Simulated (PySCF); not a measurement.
Gas-phase reaction: Sb(CH₃)₃ + 3 NH₂ = SbH₃ + 3 CH₄ + 3 N

Method: PySCF energies (xtb for GFN2) plus ideal-gas RRHO corrections (1 bar). † marks an energy on the PBE0/def2-TZVP geometry and frequencies; other levels use their own. MP2 freezes the core. Open shells (unrestricted): NH₂ (multiplicity 2), N (multiplicity 4); the rest are closed-shell singlets. GFN2 has no spin-polarisation term. Sb: scalar-relativistic def2 core potential, no spin-orbit coupling. MP2 isn't extrapolated to the basis-set limit; its ΔH°(298 K) is 581.5 kJ in def2-SVP and 723.5 kJ in def2-TZVPP. The harmonic model lacks anharmonicity and excited electronic states, which grow with temperature; levels with a mode under 35 cm⁻¹ are left out. Soft modes under 120 cm⁻¹ make the harmonic entropy rough for Sb(CH₃)₃.

ΔH° and ΔS° at 298 K: GFN2-xTB 1474 kJ, 304 J/K; HF/def2-TZVP† 162 kJ, 309 J/K; MP2/def2-SVP† 581 kJ, 309 J/K; PBE/def2-SVP 816 kJ, 306 J/K; PBE0/def2-SVP† 736 kJ, 309 J/K; PBE0/def2-TZVP 772 kJ, 309 J/K.

### Question
With the heat capacities included, give log10 K (1 bar) at 500, 800, 1200, 1600, 1800 K from GFN2-xTB, HF/def2-TZVP†, MP2/def2-SVP†, PBE/def2-SVP, PBE0/def2-SVP†, PBE0/def2-TZVP.

### Answer
| T (K) | GFN2-xTB | HF/def2-TZVP† | MP2/def2-SVP† | PBE/def2-SVP | PBE0/def2-SVP† | PBE0/def2-TZVP |
|---|---|---|---|---|---|---|
| 500 | -138.2 | -0.9 | -44.7 | -69.4 | -60.7 | -64.6 |
| 800 | -80.7 | 5.3 | -22.1 | -37.6 | -32.1 | -34.5 |
| 1200 | -48.8 | 8.7 | -9.6 | -20.0 | -16.3 | -17.9 |
| 1600 | -32.8 | 10.3 | -3.4 | -11.2 | -8.4 | -9.6 |
| 1800 | -27.5 | 10.9 | -1.3 | -8.3 | -5.8 | -6.8 |
